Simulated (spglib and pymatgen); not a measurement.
**ZnAg3 in I4/mmm**

Space group I4/mmm (No. 139); a = 4.0268 Å, b = 4.0268 Å, c = 8.1441 Å, α = 90.00°, β = 90.00°, γ = 90.00°

```csv
atom,site,symmetry,x,y,z
Zn,2a,4/mmm,0.0000,0.0000,0.0000
Ag,4d,-4m2,0.0000,0.5000,0.2500
Ag,2b,4/mmm,0.0000,0.0000,0.5000
```

The cell is strained by -3 % along [110]; perpendicular directions and fractional coordinates are kept.

Task: Give the symmetry of the changed crystal and its independent sites.

Result: Orthorhombic, point group mmm (order 8, from 16), Pearson symbol oF16. Geometry alone; nothing is said of energy. Sites in one of the equivalent settings:

Space group Fmmm (No. 69); a = 5.5239 Å, b = 5.6947 Å, c = 8.1441 Å, α = 90.00°, β = 90.00°, γ = 90.00°

```
atom  site  symmetry       x       y       z
----  ----  --------  ------  ------  ------
Zn      4a       mmm  0.0000  0.0000  0.0000
Ag      8f       222  0.2500  0.2500  0.2500
Ag      4b       mmm  0.5000  0.5000  0.5000
```

Structure: Materials Project mp-1187946, relaxed with DFT. By spglib and pymatgen, symprec 0.01 Å.
